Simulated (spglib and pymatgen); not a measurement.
**Tb$_{2}$SO$_{2}$ structure problem**

Space group P-3m1 (No. 164); a = b = 3.810 Å, c = 6.614 Å, α = β = 90.00°, γ = 120.00°

```csv
atom,site,symmetry,x,y,z
Tb,2d,3m.,0.3333,0.6667,0.2827
S,1a,-3m.,0.0000,0.0000,0.0000
O,2d,3m.,0.6667,0.3333,0.3709
```

Q: Compute the powder pattern for Ag Kα radiation (λ = 0.560885 Å).

A: Simulated powder pattern, Ag Kα, λ = 0.560885 Å (kinematic, ideal powder, no thermal factors, no anomalous dispersion; the 30 strongest lines at most, above 1 %, up to 2θ = 30°):

| 2θ (°) | d (Å) | I/Imax (%) | hkl |
|---|---|---|---|
| 4.86 | 6.614 | 4.4 | (0001) |
| 9.73 | 3.307 | 22 | (0002) |
| 9.75 | 3.299 | 20 | (1 0 -1 0) |
| 10.90 | 2.952 | 100 | (0 1 -1 1)+(1 0 -1 1) |
| 13.79 | 2.336 | 32 | (1 0 -1 2)+(0 1 -1 2) |
| 14.62 | 2.205 | 6.8 | (0003) |
| 16.93 | 1.905 | 34 | (1 1 -2 0) |
| 17.60 | 1.833 | 27 | (0 1 -1 3)+(1 0 -1 3) |
| 17.63 | 1.830 | 1.2 | (1 1 -2 1) |
| 19.53 | 1.653 | 2.6 | (0004) |
| 19.56 | 1.651 | 22 | (1 1 -2 2) |
| 19.58 | 1.650 | 3.2 | (2 0 -2 0) |
| 20.18 | 1.601 | 20 | (2 0 -2 1)+(0 2 -2 1) |
| 21.87 | 1.478 | 10 | (1 0 -1 4)+(0 1 -1 4) |
| 21.90 | 1.476 | 8.8 | (0 2 -2 2)+(2 0 -2 2) |
| 22.44 | 1.441 | 11 | (1 1 -2 3) |
| 24.48 | 1.323 | 1.4 | (0005) |
| 24.52 | 1.321 | 9.9 | (2 0 -2 3)+(0 2 -2 3) |
| 25.96 | 1.249 | 6.8 | (1 1 -2 4) |
| 25.99 | 1.247 | 2.6 | (2 1 -3 0) |
| 26.41 | 1.228 | 6.4 | (0 1 -1 5) |
| 26.46 | 1.225 | 18 | (1 2 -3 1)+(2 1 -3 1) |
| 27.79 | 1.168 | 4.8 | (0 2 -2 4)+(2 0 -2 4) |
| 27.81 | 1.167 | 8.5 | (2 1 -3 2)+(1 2 -3 2) |
| 29.55 | 1.100 | 6.1 | (3 0 -3 0) |
| 29.92 | 1.086 | 4.5 | (1 1 -2 5) |
| 29.95 | 1.085 | 10 | (1 2 -3 3)+(2 1 -3 3) |

The structure is the DFT-relaxed one (GGA, GGA+U or r2SCAN) of Materials Project entry mp-12668. Analysis: spglib and pymatgen, 0.01 Å.
